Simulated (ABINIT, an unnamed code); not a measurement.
# Excitons of KBr (Fm-3m): kernels and approximations

Aim: the absorption spectrum of KBr (Fm-3m) with electron-hole interaction, and what each part of the kernel does.

Method: PBE and many-body steps on it, plane waves, in ABINIT 10.8.3.

Most raw output is cut from this account.

### Step 1. Starting point

Symmetry: Fm-3m, No. 225, cubic system. Conventional cell: a = 6.600 Å, b = 6.600 Å, c = 6.600 Å, α = 90.00°, β = 90.00°, γ = 90.00°. K has 6 Br at 3.30 Å nearest. Nearest to Br lie 6 K at 3.30 Å. Farther neighbours and most contacts between anions are not listed.

The cell and positions come from the Crystallography Open Database and are kept as given unless a step says otherwise.

### Step 2. Empty states on the mesh, 4×4×4 mesh, 298 bands

This step: ABINIT 10.8.3; DFT, PBE, plane waves, norm-conserving pseudopotentials.

The sums over transitions need many empty states on a uniform mesh; this step solves for them.

run.abi

```
acell 3*1.0 Angstrom
rprim 
  0.000000000000 3.300000000000 3.300000000000
  3.300000000000 -0.000000000000 3.300000000000
  3.300000000000 3.300000000000 0.000000000000
ntypat 2
znucl 19 35
natom 2
typat 1 2
xred 
  0.000000000000 0.000000000000 0.000000000000
  0.500000000000 0.500000000000 0.500000000000
pp_dirpath "pseudos"
pseudos "K.upf, Br.upf"
ecut 33
ngkpt 4 4 4
nshiftk 1
shiftk 0 0 0
kptopt 1
chksymbreak 0
irdden 1
istwfk *1
nband 298
prtvol 0
optdriver 6
gwr_task "HDIAGO"
paral_kgb 0
occopt 1
indata_prefix "in"
outdata_prefix "out"
tmpdata_prefix "tmp"
```

The run is started by

```console
$ OMP_NUM_THREADS=1 mpirun -n 4 abinit run.abi > log
```

The job ended after 75 s (4 MPI ranks of Intel Xeon 6975P-C (Granite Rapids), shared host; peak memory 4.5 GiB; 5 min of CPU time).

Numbers from this step:

| Property | Result |
| --- | --- |
| gap | 4.436 eV |
| k of the valence top | 0, 0, 0 |
| k of the conduction bottom | 0, 0, 0 |
| least direct gap | 4.436 eV |
| k points computed | 8 |
| lowest point of the top converged band, above the valence top | 137.3185 eV |

On this mesh the gap is 4.436 eV.

The density comes from a self-consistent run that is not shown.

### Step 3. Screening, 4×4×4 mesh, 290 bands, screening to 209.5 eV

The RPA dielectric matrix is built and inverted for each q.

This step: RPA screening on PBE, plane waves, norm-conserving pseudopotentials.

run.abi, as its differences from that of step 2:

```diff
@@ -20,10 +20,11 @@
 chksymbreak 0
-irdden 1
 istwfk *1
-nband 298
-prtvol 0
-optdriver 6
-gwr_task "HDIAGO"
-paral_kgb 0
 occopt 1
+irdwfk 1
+optdriver 3
+nband 290
+ecuteps 7.7
+inclvkb 2
+awtr 1
+symchi 1
 indata_prefix "in"
```

Wall time 86 s (4 MPI ranks); peak memory 2.5 GiB; 5.7 min of CPU time.

Numbers from this step:

```yaml
eps_infinity_with_local_fields_on_this_mesh_along_the_program_s_q_direction: 2.374
the_same_without_local_fields: 2.854
plasma_frequency: 17.52 eV
plane_waves_in_the_screening_matrix: 531
```

Local fields lower ε∞ by 17 %.

### Step 4. Self-energy, 4×4×4 mesh, 290 bands, screening to 209.5 eV

The self-energy is evaluated for the states that the input lists, and the levels follow from it, in one-shot runs by the linearised quasiparticle equation.

This step: G0W0 on PBE, plane waves, norm-conserving pseudopotentials.

run.abi, as its differences from that of step 3:

```diff
@@ -23,8 +23,15 @@
 irdwfk 1
-optdriver 3
+optdriver 4
 nband 290
+gwcalctyp 0
+ecutsigx 33
+symsigma 1
+nkptgw 1
+kptgw 
+  0.0000000000 0.0000000000 0.0000000000
+bdgw 
+  6 12
 ecuteps 7.7
-inclvkb 2
-awtr 1
-symchi 1
+irdscr 1
+ppmodel 1
 indata_prefix "in"
```

Run time: 39 s. Hardware: 4 MPI ranks; peak memory 2.8 GiB.

This step gave:

```yaml
g0w0_gap_on_the_points_computed: 6.974 eV
starting_gap_on_the_mesh: 4.436 eV
k_of_the_valence_top: 0, 0, 0
k_of_the_conduction_bottom: 0, 0, 0
least_direct_g0w0_gap_on_the_computed_points: 6.974 eV
```

The gap on the mesh goes from 4.44 eV to 6.97 eV, a correction of +2.54 eV.

The gap opens by 2.538 eV; the next steps shift the empty bands rigidly by 2.538 eV.

### Step 5. Excitons

Light makes an electron and a hole together. The Bethe-Salpeter equation adds their screened attraction and their exchange, in a window of bands around the gap.

This step: Bethe-Salpeter equation on PBE with a scissors shift, plane waves, norm-conserving pseudopotentials.

run.abi, as its differences from that of step 4:

```diff
@@ -23,15 +23,17 @@
 irdwfk 1
-optdriver 4
-nband 290
-gwcalctyp 0
-ecutsigx 33
-symsigma 1
-nkptgw 1
-kptgw 
-  0.0000000000 0.0000000000 0.0000000000
-bdgw 
-  6 12
-ecuteps 7.7
+optdriver 99
+bs_calctype 1
+mbpt_sciss 2.538 eV
+bs_loband 6
+nband 14
+bs_exchange_term 1
+bs_coulomb_term 11
+bs_coupling 0
+bs_algorithm 1
+bs_freq_mesh 0 13 0.1 eV
+zcut 0.15 eV
+ecuteps 4
+ecutwfn 16.5
+inclvkb 2
 irdscr 1
-ppmodel 1
 indata_prefix "in"
```

Elapsed: 33 s, on 4 MPI ranks; peak memory 0.42 GiB.

This step gave:

```yaml
direct_gap_of_the_transition_levels: 6.974 eV
transitions_in_the_window: 1152
first_strong_exciton_over_a_fiftieth_of_the_strongest_listed: 5.850 eV
lowest_state: 5.850 eV
binding_of_the_lowest_state_below_the_direct_gap: 1.124 eV
coulomb_term_of_one_mesh_cell: 1.036 eV
```

The binding is 1.1 times the screened Coulomb term of one mesh cell (1.04 eV), so it is not shown settled.

The lowest state lies at 5.850 eV, 1.124 eV under the direct gap.

Lines within 3 meV are set at the lowest of them, and the highest group, which the list may cut short, is left out. Exciton lines, with heights relative to the strongest:

```csv
position (eV),lines merged,"oscillator strength, relative"
5.849,3,95
6.861,1,55
6.874,2,100
7.292,1,0.0
7.298,2,0.0
7.329,1,0.0
7.332,1,0.0
7.358,1,0.1
7.375,1,0.7
7.383,1,0.4
```

The ε₂ has structure finer than the step of the table below, so its rows give means over 0.5 eV, whole bins alone (the curve runs from 0 to 13 eV). Peaks (eV: height): BSE 5.90: 3.12, 6.90: 5.35, 8.10: 2.60, 9.80: 3.79, 10.40: 3.52; no electron-hole interaction 7.00: 0.909, 8.60: 3.14, 9.50: 5.28, 10.50: 3.77, 11.00: 3.13, 11.90: 4.94; Kohn-Sham, no shift 4.40: 0.880, 5.90: 3.10, 7.00: 5.10, 8.00: 3.78, 9.30: 4.99.

Mean over the three Cartesian directions of q; broadening 0.15 eV; transition window only. Limits: finite bands, cutoff and mesh; no spin-orbit coupling; exciton not shown settled in the k mesh. Table of ε₂ by photon energy; means over each step:

| photon energy (eV) | BSE | no electron-hole interaction | Kohn-Sham, no shift |
| --- | --- | --- | --- |
| 0.5 | 0.00286 | 0.0015 | 0.00382 |
| 1.0 | 0.00588 | 0.00304 | 0.00792 |
| 1.5 | 0.00927 | 0.00471 | 0.0127 |
| 2.0 | 0.0133 | 0.00652 | 0.0185 |
| 2.5 | 0.0183 | 0.00858 | 0.0265 |
| 3.0 | 0.0252 | 0.0110 | 0.0390 |
| 3.5 | 0.0351 | 0.0140 | 0.0645 |
| 4.0 | 0.0514 | 0.0178 | 0.186 |
| 4.5 | 0.0830 | 0.0229 | 0.592 |
| 5.0 | 0.171 | 0.0301 | 0.258 |
| 5.5 | 0.870 | 0.0416 | 0.786 |
| 6.0 | 1.93 | 0.0648 | 2.70 |
| 6.5 | 1.43 | 0.165 | 1.83 |
| 7.0 | 3.19 | 0.601 | 4.06 |
| 7.5 | 1.75 | 0.261 | 2.76 |
| 8.0 | 2.36 | 0.674 | 3.17 |
| 8.5 | 1.98 | 2.68 | 2.59 |
| 9.0 | 1.60 | 1.77 | 3.37 |
| 9.5 | 2.16 | 4.02 | 3.93 |
| 10.0 | 3.03 | 2.82 | 3.06 |
| 10.5 | 3.06 | 3.16 | 1.97 |
| 11.0 | 2.64 | 2.62 | 0.763 |
| 11.5 | 2.24 | 3.19 | 0.466 |
| 12.0 | 2.25 | 4.04 | 0.142 |
| 12.5 | 0.934 | 3.09 | 0.0738 |

### Step 6. Triplet (no exchange term)

run.abi, as its differences from that of step 5:

```diff
@@ -27,4 +27,4 @@
 bs_loband 6
-nband 14
-bs_exchange_term 1
+nband 10
+bs_exchange_term 0
 bs_coulomb_term 11
@@ -32,3 +32,3 @@
 bs_algorithm 1
-bs_freq_mesh 0 13 0.1 eV
+bs_freq_mesh 0 11 0.1 eV
 zcut 0.15 eV
```

It took 5.5 s on 4 MPI ranks; peak memory 0.38 GiB.

The lowest triplet lies at 5.809 eV; without spin-orbit coupling triplets are dark, so no spectrum is read.

### Step 7. Beyond Tamm-Dancoff

run.abi, as its differences from that of step 6:

```diff
@@ -28,5 +28,5 @@
 nband 10
-bs_exchange_term 0
+bs_exchange_term 1
 bs_coulomb_term 11
-bs_coupling 0
+bs_coupling 1
 bs_algorithm 1
```

Wall time 9.6 s (4 MPI ranks); peak memory 0.39 GiB; 37 s of CPU time.

This step gave:

```yaml
direct_gap_of_the_transition_levels: 6.974 eV
transitions_in_the_window: 384
lowest_state: 5.85 eV
binding_of_the_lowest_state_below_the_direct_gap: 1.124 eV
coulomb_term_of_one_mesh_cell: 1.036 eV
```

The binding is 1.1 times the screened Coulomb term of one mesh cell (1.04 eV), so it is not shown settled.

The lowest state lies at 5.850 eV, 1.124 eV under the direct gap.

### Step 8. Dielectric constant by perturbation theory

ε∞ sets how strongly the crystal screens. Perturbation theory gives it with local fields and without a sum over empty bands.

This step: DFT, PBE, linear response to an electric field, plane waves, norm-conserving pseudopotentials.

run.abi

```
acell 3*1.0 Angstrom
rprim 
  0.000000000000 3.300000000000 3.300000000000
  3.300000000000 -0.000000000000 3.300000000000
  3.300000000000 3.300000000000 0.000000000000
ntypat 2
znucl 19 35
natom 2
typat 1 2
xred 
  0.000000000000 0.000000000000 0.000000000000
  0.500000000000 0.500000000000 0.500000000000
pp_dirpath "pseudos"
pseudos "K.upf, Br.upf"
ecut 33
ngkpt 6 6 6
nshiftk 1
shiftk 0.5 0.5 0.5
chksymbreak 0
ndtset 3
nband 8
occopt 1
istwfk *1
nstep 60
tolwfr1 1e-18
iscf2 -3
rfelfd2 2
kptopt2 2
getwfk2 1
tolwfr2 1e-18
rfelfd3 3
kptopt3 2
getwfk3 1
getddk3 2
tolvrs3 1e-08
rfdir 1 1 1
nqpt2 1
nqpt3 1
qpt 0 0 0
prtwf3 0
prtden 0
optforces1 0
optstress1 0
kptopt1 1
indata_prefix "in"
outdata_prefix "out"
tmpdata_prefix "tmp"
```

Wall time 100 s (4 MPI ranks); peak memory 0.62 GiB.

The field response gives a mean ε∞ of 2.55, which the model screening below takes as its input.

### Step 9. Model screening

This step: Bethe-Salpeter equation on PBE with a scissors shift, plane waves, norm-conserving pseudopotentials.

run.abi

```
acell 3*1.0 Angstrom
rprim 
  0.000000000000 3.300000000000 3.300000000000
  3.300000000000 -0.000000000000 3.300000000000
  3.300000000000 3.300000000000 0.000000000000
ntypat 2
znucl 19 35
natom 2
typat 1 2
xred 
  0.000000000000 0.000000000000 0.000000000000
  0.500000000000 0.500000000000 0.500000000000
pp_dirpath "pseudos"
pseudos "K.upf, Br.upf"
ecut 33
ngkpt 4 4 4
nshiftk 1
shiftk 0 0 0
kptopt 1
chksymbreak 0
istwfk *1
occopt 1
irdwfk 1
optdriver 99
bs_calctype 1
mbpt_sciss 2.538 eV
bs_loband 6
nband 14
bs_exchange_term 1
bs_coulomb_term 21
bs_coupling 0
bs_algorithm 2
bs_freq_mesh 0 13 0.1 eV
zcut 0.15 eV
ecuteps 4
ecutwfn 16.5
inclvkb 2
mdf_epsinf 2.55
irdden 1
bs_haydock_niter 300
bs_haydock_tol -0.02 0
indata_prefix "in"
outdata_prefix "out"
tmpdata_prefix "tmp"
```

It took 30 s on 4 MPI ranks; peak memory 0.41 GiB; 2 min of CPU time.

This step gave:

```yaml
direct_gap_of_the_transition_levels: 6.974 eV
transitions_in_the_window: 1152
coulomb_term_of_one_mesh_cell: 0.9633 eV
```

The ε₂ has structure finer than the step of the table below, so its rows give means over 0.5 eV, whole bins alone (the curve runs from 0 to 13 eV). Peaks (eV: height): BSE 6.00: 2.54, 7.10: 5.39, 8.20: 3.12, 10.00: 2.96, 10.50: 3.93; no electron-hole interaction 7.00: 0.909, 8.60: 3.14, 9.50: 5.28, 10.50: 3.77, 11.00: 3.13, 11.90: 4.94; Kohn-Sham, no shift 4.40: 0.880, 5.90: 3.10, 7.00: 5.10, 8.00: 3.78, 9.30: 4.99.

Mean over the three Cartesian directions of q; broadening 0.15 eV; transition window only. Limits: finite bands, cutoff and mesh; no spin-orbit coupling; exciton not shown settled in the k mesh. The ε₂ by photon energy; means over each step:

```
photon energy (eV)      BSE  no electron-hole interaction  Kohn-Sham, no shift
               0.5  0.00255                        0.0015              0.00382
               1.0  0.00525                       0.00304              0.00792
               1.5  0.00823                       0.00471               0.0127
               2.0   0.0117                       0.00652               0.0185
               2.5   0.0161                       0.00858               0.0265
               3.0   0.0217                        0.0110               0.0390
               3.5   0.0298                        0.0140               0.0645
               4.0   0.0422                        0.0178                0.186
               4.5   0.0646                        0.0229                0.592
               5.0    0.118                        0.0301                0.258
               5.5    0.407                        0.0416                0.786
               6.0     1.67                        0.0648                 2.70
               6.5    0.774                         0.165                 1.83
               7.0     3.46                         0.601                 4.06
               7.5     1.71                         0.261                 2.76
               8.0     2.23                         0.674                 3.17
               8.5     2.49                          2.68                 2.59
               9.0     1.59                          1.77                 3.37
               9.5     1.62                          4.02                 3.93
              10.0     2.44                          2.82                 3.06
              10.5     3.27                          3.16                 1.97
              11.0     3.20                          2.62                0.763
              11.5     2.58                          3.19                0.466
              12.0     2.69                          4.04                0.142
              12.5     1.16                          3.09               0.0738
```

### Step 10. Empty states on the mesh, 6×6×6 mesh, 22 bands

This step: DFT, PBE, plane waves, norm-conserving pseudopotentials.

run.abi

```
acell 3*1.0 Angstrom
rprim 
  0.000000000000 3.300000000000 3.300000000000
  3.300000000000 -0.000000000000 3.300000000000
  3.300000000000 3.300000000000 0.000000000000
ntypat 2
znucl 19 35
natom 2
typat 1 2
xred 
  0.000000000000 0.000000000000 0.000000000000
  0.500000000000 0.500000000000 0.500000000000
pp_dirpath "pseudos"
pseudos "K.upf, Br.upf"
ecut 33
ngkpt 6 6 6
nshiftk 1
shiftk 0.11 0.21 0.31
kptopt 3
chksymbreak 0
iscf -2
irdden 1
istwfk *1
nband 22
nbdbuf 4
tolwfr 1e-09
nstep 60
prtvol 0
indata_prefix "in"
outdata_prefix "out"
tmpdata_prefix "tmp"
```

Elapsed: 71 s, on 4 MPI ranks; peak memory 0.62 GiB.

This step gave:

```
gap                                                           : 4.494 eV
k of the valence top                                          : 0.0183, 0.035, 0.0517
k of the conduction bottom                                    : 0.0183, 0.035, 0.0517
least direct gap                                              : 4.494 eV
k points computed                                             : 216
lowest point of the top converged band, above the valence top : 13.20 eV
```

On this mesh the gap is 4.494 eV.

[end of part 1 of 2]

[Paths, hosts, dates, memory and timing lines, banners, echoed tables and standing remarks are left out of the program output.]

[Logs are printed without paths, hosts, clocks, repeated set-up lines and the standing remarks that a program may print on its own settings, such as how far it seeks lower states.]

[Runs of the session that timed out or met a known fault of the program may be left out.]

[Hosts, paths, dates, database ids (printed as entryN), source tags and the programs' standing remarks are cut or masked in the printed files.]

[G0W0 gaps are taken among the corrected bands and points alone; a level outside them can change the order at an edge.]

[Where the unnamed code stands beside ABINIT at settings called matched, ABINIT's density can come from a denser mesh and the files from another edition; pairs whose starting gaps differed by over 0.03 eV were left out, so agreement reads better than it is.]
